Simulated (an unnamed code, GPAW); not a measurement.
An unnamed-code input for a self-consistent single point of ZnPdF₆ (P1, 8 atoms in the cell) (DFT, PBEsol, plane waves, PAW files made with PBE):

Input for the unnamed code:
```yaml
# ZnPdF6
crystal:
  lattice:
    - [2.468490, 1.425183, 4.555620]
    - [-2.468490, 1.425183, 4.555620]
    - [0.000000, -2.850367, 4.555620]
  atoms:
    - { symbol: Zn, position: [0.506385, 0.472219, 0.498869] }
    - { symbol: Pd, position: [-0.002251, -0.010082, 0.006651] }
    - { symbol: F, position: [0.236872, 0.907216, 0.606816] }
    - { symbol: F, position: [0.770478, 0.069651, 0.410153] }
    - { symbol: F, position: [0.585635, 0.243568, 0.920635] }
    - { symbol: F, position: [0.399791, 0.786849, 0.062129] }
    - { symbol: F, position: [0.873939, 0.637178, 0.248539] }
    - { symbol: F, position: [0.129150, 0.393401, 0.746207] }
kpoints:
  mp_grid: { grid: [4, 4, 4] }
hamiltonian:
  xc: pbesol
  pseudopotentials: { paw: { folder: ./paw }, kind: paw }
scf:
  occupations: { method: fermi_dirac, width: 0.0007 Ry }
output:
  forces: true
  eigenvalues: true
  stress: true
```

Write the same calculation as an input for GPAW.

This is the input that was run; spellings and numerical settings could be chosen otherwise.

```python
from ase import Atoms
from ase.units import GPa
from gpaw import GPAW, PW, FermiDirac

atoms = Atoms(['Zn', 'Pd', 'F', 'F', 'F', 'F', 'F', 'F'],
              cell=[[2.468490, 1.425183, 4.555620],
                    [-2.468490, 1.425183, 4.555620],
                    [0.000000, -2.850367, 4.555620]],
              scaled_positions=[[0.506385, 0.472219, 0.498869],
                                [-0.002251, -0.010082, 0.006651],
                                [0.236872, 0.907216, 0.606816],
                                [0.770478, 0.069651, 0.410153],
                                [0.585635, 0.243568, 0.920635],
                                [0.399791, 0.786849, 0.062129],
                                [0.873939, 0.637178, 0.248539],
                                [0.129150, 0.393401, 0.746207]],
              pbc=True)

calc = GPAW(mode=PW(900),
            xc='PBEsol',
            kpts={'size': (4, 4, 4), 'gamma': True},
            occupations=FermiDirac(0.01),
            nbands=-6,
            convergence={'bands': -4},
            symmetry={'symmorphic': False, 'tolerance': 0.0005},
            maxiter=120,
            txt='-')

atoms.calc = calc

energy = atoms.get_potential_energy()
print('Energy (eV):', round(energy, 6))
forces = atoms.get_forces()
print('Forces (eV/Ang):')
print(forces.round(5))
stress = atoms.get_stress()
print('Stress (GPa, Voigt):', (stress / GPa).round(4))
```

Basis, cutoffs, solver keys and any potentials are the target program's own. This input uses DFT PBEsol, plane waves, GPAW PAW datasets PBEsol (made by gpaw-setup). The width in Ry is rounded to four decimals.

The starting cell comes from a database of computed structures (which also holds hypothetical and non-ambient phases and stackings), without a prior relaxation at this level. Its atoms were displaced at random from the sites of space group no. 148.
